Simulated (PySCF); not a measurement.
Gas-phase reaction: 4 SiH2(NH2)2 ⇌ 2 H2SiNH + Si2H6 + 6 NH2

Computed with PySCF and rigid-rotor harmonic-oscillator thermochemistry at 1 bar. † marks an energy on the PBE0/def2-TZVP geometry and frequencies; other levels use their own. MP2 and CCSD(T) freeze the core. 6-31G* has spherical d functions here. Open shells (unrestricted): NH2 (multiplicity 2); the rest are closed-shell singlets. B3LYP is the form with VWN-RPA correlation. SiH2(NH2)2, H2SiNH: computed as isolated molecules; such fragments, hydroxides, amides, oligomers or adducts are transient or little studied in the gas. MP2 isn't extrapolated to the basis-set limit. CCSD(T) isn't extrapolated to the basis-set limit. Warning, large T1 diagnostic: H2SiNH (CCSD(T)/def2-SVP†).

```json
[
 {"level": "B3LYP/6-31G*", "ΔH°(298 K), kJ": "1935"},
 {"level": "B3LYP/def2-TZVP†", "ΔH°(298 K), kJ": "(withheld)"},
 {"level": "BLYP/def2-TZVP†", "ΔH°(298 K), kJ": "(withheld)"},
 {"level": "CCSD(T)/def2-SVP†", "ΔH°(298 K), kJ": "1941"},
 {"level": "CCSD(T)/def2-TZVPP†", "ΔH°(298 K), kJ": "2057"},
 {"level": "HF/def2-TZVP†", "ΔH°(298 K), kJ": "(withheld)"},
 {"level": "M06-2X/def2-TZVP†", "ΔH°(298 K), kJ": "2197"},
 {"level": "MP2/def2-TZVPP†", "ΔH°(298 K), kJ": "2206"},
 {"level": "PBE0/def2-QZVP†", "ΔH°(298 K), kJ": "(withheld)"}
]
```

### Question
Some entries are withheld; supply them.

### Answer

- B3LYP/def2-TZVP†, ΔH°(298 K), kJ: 1997
- BLYP/def2-TZVP†, ΔH°(298 K), kJ: 1922
- HF/def2-TZVP†, ΔH°(298 K), kJ: 1663
- PBE0/def2-QZVP†, ΔH°(298 K), kJ: 2073
